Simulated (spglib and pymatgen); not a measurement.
Space group Amm2 (No. 38); a = 3.5233 Å, b = 4.4703 Å, c = 5.9502 Å, α = β = γ = 90.00°

| atom | site | symmetry | x | y | z |
|---|---|---|---|---|---|
| Er | 2a | mm2 | 0.0000 | 0.0000 | 0.0029 |
| Ni | 2b | mm2 | 0.5000 | 0.5000 | 0.1127 |
| C | 4e | m.. | 0.5000 | 0.1534 | 0.3027 |

Task: List all atoms of the conventional cell.

Result: 8 atoms, in fractional coordinates:

```
atom       x       y       z
----  ------  ------  ------
Er    0.0000  0.0000  0.0029
Er    0.0000  0.5000  0.5029
Ni    0.5000  0.0000  0.6127
Ni    0.5000  0.5000  0.1127
C     0.5000  0.1534  0.3027
C     0.5000  0.3466  0.8027
C     0.5000  0.6534  0.8027
C     0.5000  0.8466  0.3027
```

Structure: Materials Project mp-11723, relaxed with DFT. (spglib and pymatgen; tolerance 0.01 Å.)
